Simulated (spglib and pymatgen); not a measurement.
Gd2B3C2: orthorhombic, a = 3.4227 Å, b = 13.6760 Å, c = 3.7258 Å, α = 90.00°, β = 90.00°, γ = 90.00°.

Give the spacings of the planes (-2 1 2) and (321) and the angle between them.

d(-2 1 2) = 1.255 Å, d(321) = 1.077 Å, angle between normals 118.9°; both lie in the zone [-3 8 -7].

Compute d for (132) and (012) and their interplanar angle.

d(132) = 1.540 Å, d(012) = 1.846 Å, angle between normals 30.1°; both lie in the zone [4 -2 1].

Give the spacings of the planes (-1 2 -1) and (1 2 -1) and the angle between them.

d(-1 2 -1) = 2.365 Å, d(1 2 -1) = 2.365 Å, angle between normals 87.4°; both lie in the zone [0 -1 -2].

The structure is the DFT-relaxed one (GGA, GGA+U or r2SCAN) of Materials Project entry mp-28702. Analysis: spglib and pymatgen, 0.01 Å.
